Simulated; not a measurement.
Molecule: Si$_{2}$H$_{4}$, charge -1, multiplicity 2. 
Coordinates optimised at B3LYP-D3(BJ)/def2-TZVP:
```
Si
H 1 1.5210
H 1 1.5210 2 99.10
Si 1 2.3435 2 105.33 3 -108.76
H 4 1.5210 1 105.33 2 180.00
H 4 1.5210 5 99.10 1 -108.76
```
Charge -1, spin multiplicity 2.

Basis-set convergence of Hartree-Fock and CCSD correlation energies (hartree) with the program. Cores are frozen in the correlated levels unless marked. UHF or UKS for open shells. Spin-orbit coupling is left out. No relativistic terms. This anion needs diffuse functions, which these sets lack.

```csv
basis,functions,E(HF),"E(corr, CCSD)"
cc-pV(D+d)Z,66,-580.14465,-0.24888
cc-pV(T+d)Z,134,[?],[?]
```

**Question.** Complete the blanks.

**Answer.** 
- cc-pV(T+d)Z, E(HF): -580.16847
- cc-pV(T+d)Z, E(corr, CCSD): -0.29698
